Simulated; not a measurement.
def2 core potentials replace the inner electrons of Bi.

Cartesian coordinates (Å):
```xyz
119

Bi     0.0002     0.0009     0.0037
Si    -1.5541    -1.5522     1.5605
Si    -1.5560     1.5533    -1.5522
Si     1.5523    -1.5560    -1.5509
Si     1.5564     1.5570     1.5564
Si    -2.7964    -2.7943     0.0203
Si    -2.7979     0.0108    -2.7924
Si    -2.7943    -0.0096     2.8017
Si    -2.7961     2.7956    -0.0100
Si     0.0096    -2.7979    -2.7912
Si    -0.0117    -2.7931     2.8018
Si    -0.0148     2.7943    -2.7949
Si     0.0141     2.7990     2.7971
Si     2.7937    -2.7969    -0.0088
Si     2.7941    -0.0155    -2.7936
Si     2.7983     0.0150     2.7970
Si     2.7960     2.7962     0.0114
Si    -4.0873    -1.3575    -1.3510
Si    -4.0859     1.3581     1.3622
Si    -1.3599    -4.0861    -1.3502
Si    -1.3591    -1.3589    -4.0830
Si    -1.3541     1.3607     4.0899
Si    -1.3570     4.0869     1.3580
Si     1.3552    -4.0858     1.3631
Si     1.3602    -1.3535     4.0893
Si     1.3556     1.3545    -4.0840
Si     1.3554     4.0859    -1.3575
Si     4.0862    -1.3577     1.3583
Si     4.0855     1.3550    -1.3568
Si    -5.4474     0.0054     0.0012
Si     0.0035    -5.4470     0.0006
Si    -0.0019    -0.0023    -5.4443
Si    -0.0008    -0.0009     5.4507
Si     0.0030     5.4478     0.0040
Si     5.4467     0.0034     0.0052
Si    -4.1539    -4.1511     1.3969
Si    -4.1524    -1.3833     4.1613
Si    -4.1579     1.3851    -4.1494
Si    -4.1545     4.1535    -1.3856
Si    -1.3869    -4.1485     4.1624
Si    -1.3911     4.1497    -4.1545
Si     1.3838    -4.1584    -4.1481
Si     1.3913     4.1588     4.1515
Si     4.1509    -4.1566    -1.3833
Si     4.1503    -1.3924    -4.1514
Si     4.1576     1.3919     4.1522
Si     4.1557     4.1558     1.3836
Si    -5.4763    -2.9029     2.9154
Si    -5.4785     2.9121    -2.9093
Si    -2.9049    -5.4730     2.9156
Si    -2.9119    -2.9076     5.4841
Si    -2.9141     2.9049    -5.4749
Si    -2.9090     5.4743    -2.9082
Si     2.9111    -5.4797    -2.9085
Si     2.9055    -2.9152    -5.4726
Si     2.9106     2.9120     5.4747
Si     2.9149     5.4798     2.9075
Si     5.4741    -2.9100    -2.9027
Si     5.4790     2.9164     2.9093
H     -4.9606    -2.2321    -2.2229
H     -4.9586     2.2333     2.2344
H     -2.2350    -4.9589    -2.2224
H     -2.2332    -2.2324    -4.9555
H     -2.2267     2.2347     4.9633
H     -2.2305     4.9603     2.2314
H      2.2293    -4.9588     2.2358
H      2.2348    -2.2266     4.9618
H      2.2296     2.2280    -4.9567
H      2.2280     4.9582    -2.2325
H      4.9582    -2.2305     2.2332
H      4.9577     2.2274    -2.2323
H     -6.3276     0.8675    -0.8605
H     -6.3494    -0.8448     0.8522
H      0.8674    -6.3238    -0.8634
H     -0.8447    -6.3527     0.8497
H      0.8542    -0.8586    -6.3357
H     -0.8585     0.8538    -6.3354
H      0.8507     0.8504     6.3514
H     -0.8620    -0.8621     6.3328
H      0.8642     6.3309     0.8633
H     -0.8492     6.3469    -0.8478
H      6.3266     0.8661     0.8669
H      6.3494    -0.8467    -0.8455
H     -5.0584    -5.0565     0.5900
H     -5.0574    -0.5742     5.0645
H     -5.0640     0.5759    -5.0521
H     -5.0577     5.0590    -0.5773
H     -0.5786    -5.0531     5.0670
H     -0.5834     5.0537    -5.0601
H      0.5749    -5.0632    -5.0517
H      0.5841     5.0640     5.0567
H      5.0558    -5.0604    -0.5745
H      5.0550    -0.5852    -5.0569
H      5.0624     0.5848     5.0571
H      5.0598     5.0592     0.5737
H     -6.6769    -2.2636     2.2747
H     -5.9945    -3.9064     3.9207
H     -5.9823     3.9200    -3.9180
H     -6.6884     2.2826    -2.2772
H     -2.2633    -6.6719     2.2740
H     -3.9082    -5.9931     3.9197
H     -2.2803    -2.2757     6.6936
H     -3.9198    -3.9156     5.9886
H     -2.2783     2.2677    -6.6795
H     -3.9197     3.9113    -5.9873
H     -2.2681     6.6764    -2.2716
H     -3.9150     5.9908    -3.9118
H      3.9193    -5.9812    -3.9175
H      2.2823    -6.6916    -2.2784
H      3.9109    -3.9219    -5.9839
H      2.2696    -2.2795    -6.6779
H      3.9148     3.9164     5.9933
H      2.2709     2.2720     6.6755
H      3.9228     5.9872     3.9138
H      2.2807     6.6871     2.2748
H      6.6738    -2.2679    -2.2628
H      5.9931    -3.9149    -3.9061
H      5.9839     3.9250     3.9166
H      6.6892     2.2845     2.2792
```
Charge 0, spin multiplicity 2.

Task: What is the computed highest occupied spin orbital, total energy and dipole moment (PBE-D3(BJ)/def2-SVP)?

Result: 
```yaml
highest_occupied_spin_orbital: -3.61 eV
total_energy: -17028.8433 Ha
dipole_moment: 0.003 e·Å
```
